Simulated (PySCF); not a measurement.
Acid–base and redox partners of C=CC=O. Isolated molecules, 0 K electronic values unless said otherwise. One relaxed conformer stands for each flexible species; it need not be the lowest. Strings in code marks are SMILES.

Quantity: electronic energy of isomers of C3H3O (charge -1) relative to `C=[C-]C=O` (C–C–C–O torsion 96°), in kJ/mol.

Case: `[H]/[C-]=C/C=O` (C–C–C–O torsion 180°) (not the most acidic site). Geometry of `O=C/C=[C-]/[H]` (charge -1, multiplicity 1, Å):

```xyz
7

C     -1.2685     0.7291    -0.4966
C     -0.3204    -0.2533    -0.5329
C      1.0769     0.0920    -0.6533
O      2.0398    -0.6771    -0.6991
H     -2.2694     0.2576    -0.4022
H     -0.5015    -1.3384    -0.4785
H      1.2432     1.1901    -0.7069
```

Q: Predict the electronic energy of isomers of C3H3O (charge -1) relative to `C=[C-]C=O` (C–C–C–O torsion 96°) from PBE-D3(BJ)/def2-TZVPD // B3LYP-D3(BJ)/def2-TZVPD (PySCF).

A: 44.2 kJ/mol.
